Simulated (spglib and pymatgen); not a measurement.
Space group P-1 (No. 2); a = 5.084 Å, b = 5.093 Å, c = 5.517 Å, α = 63.59°, β = 89.66°, γ = 62.03°

| atom | site | symmetry | x | y | z |
|---|---|---|---|---|---|
| Cu | 1a | -1 | 0.0000 | 0.0000 | 0.0000 |
| Pb | 1f | -1 | 0.5000 | 0.0000 | 0.5000 |
| F | 2i | 1 | 0.0971 | 0.1331 | 0.2450 |
| F | 2i | 1 | 0.2382 | 0.1485 | 0.7659 |
| F | 2i | 1 | 0.3994 | 0.4935 | 0.2544 |

**Question.** With the formal charges Cu +2, Pb +4, F -1, give the electrostatic site potentials and the Ewald energy per formula unit.

**Answer.** Ewald energy -130.21 eV per CuPbF6 (-12563 kJ/mol). Potentials: Cu (1a) -23.40 V, Pb (1f) -34.93 V, F (2i at 0.097, 0.133, 0.245) 12.44 V, F (2i at 0.238, 0.148, 0.766) 12.38 V, F (2i at 0.399, 0.493, 0.254) 12.12 V (zero of potential: the cell average). This is the point-charge term alone, without repulsion, polarisation or covalency.

Structure: Materials Project mp-1213055, relaxed with DFT. Worked out with spglib and pymatgen to 0.01 Å.
